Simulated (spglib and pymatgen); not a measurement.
```
KRb2MoF6
1.0
    0.00000     4.63793     4.63793
    4.63793     0.00000     4.63793
    4.63793     4.63793     0.00000
K Rb Mo F
1 2 1 6
Direct
  0.50000   0.50000   0.50000
  0.25000   0.25000   0.25000
  0.75000   0.75000   0.75000
  0.00000   0.00000   0.00000
  0.77367   0.22633   0.77367
  0.22633   0.77367   0.22633
  0.77367   0.22633   0.22633
  0.22633   0.77367   0.77367
  0.77367   0.77367   0.22633
  0.22633   0.22633   0.77367
```

Q: Give the reciprocal lattice vectors (with 2π) and the volume of the Brillouin zone.

A: rows in 1/Å:
```
-0.6774   0.6774   0.6774
 0.6774  -0.6774   0.6774
 0.6774   0.6774  -0.6774
```

Zone volume 1.243 Å⁻³.

Q: Reduce the Γ-centred 4×4×4 Monkhorst–Pack mesh by symmetry and time reversal: how many points are left?

A: 8 of 64.

Q: Which high-symmetry points and path would a band plot use?

A: This is not unique; one that fits is the path of Hinuma et al. (seekpath, lattice type cF2): Γ–X, X–U, K–Γ, Γ–L, L–W, W–X.

| point | k1 | k2 | k3 |
|---|---|---|---|
| Γ | 0.0000 | 0.0000 | 0.0000 |
| X | 0.5000 | 0.0000 | 0.5000 |
| U | 0.6250 | 0.2500 | 0.6250 |
| K | 0.3750 | 0.3750 | 0.7500 |
| L | 0.5000 | 0.5000 | 0.5000 |
| W | 0.5000 | 0.2500 | 0.7500 |

Coordinates from mp-554168 of the Materials Project (computed, not measured). By spglib and pymatgen, symprec 0.01 Å.
